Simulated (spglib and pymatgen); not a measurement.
```
Al6Tc
1.0
    3.78545    -3.26803     0.00000
    3.78545     3.26803     0.00000
    0.00000     0.00000     8.97718
Al Tc
12 2
Cartesian
  2.45464   0.00000   0.00000
  5.11626   0.00000   0.00000
  5.11626   0.00000   4.48859
  2.45464   0.00000   4.48859
  3.78545  -2.38978   5.39187
  3.78545   2.38978   3.58531
  3.78545   2.38978   0.90328
  3.78545  -2.38978   8.07390
  5.15927  -1.90709   2.24430
  2.41163   1.90709   6.73289
  5.15927   1.90709   6.73289
  2.41163  -1.90709   2.24430
  3.78545   0.27752   2.24430
  3.78545  -0.27752   6.73289
```

**Question.** Compute the reciprocal basis b1, b2, b3 (a_i·b_j = 2π δ_ij).

**Answer.** rows in 1/Å:
```
 0.8299  -0.9613   0.0000
 0.8299   0.9613   0.0000
 0.0000   0.0000   0.6999
```

Zone volume 1.117 Å⁻³.

**Question.** Reduce the Γ-centred 8×8×4 Monkhorst–Pack mesh by symmetry and time reversal: how many points are left?

**Answer.** 63 of 256.

The structure is the DFT-relaxed one (GGA, GGA+U or r2SCAN) of Materials Project entry mp-16718. Analysis: spglib and pymatgen, 0.01 Å.
